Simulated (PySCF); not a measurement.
Gas-phase reaction: SnCl4 + SnH4 ⇌ 2 SnH2Cl2

Method: PySCF energies plus ideal-gas RRHO corrections (1 bar). † marks an energy on the PBE0/def2-TZVP geometry and frequencies. All species are closed-shell singlets. Sn: scalar-relativistic def2 core potential, no spin-orbit coupling. SnH2Cl2: computed as isolated molecules; such fragments, hydroxides, amides, oligomers or adducts are transient or little studied in the gas.

PBE0/def2-SVP† gives ΔH°(298 K) = -21 kJ.

Problem. What do ωB97M-V/def2-TZVP†, PBE/def2-TZVP†, M06-2X/def2-TZVP† give?

Solution. ωB97M-V/def2-TZVP†: -19 kJ; PBE/def2-TZVP†: -20 kJ; M06-2X/def2-TZVP†: -28 kJ. For scale, ΔH°(298 K) is -21 kJ at this level, -19 kJ at ωB97M-V/def2-TZVP†, and runs from -31 to -2 kJ over the 18 levels computed.
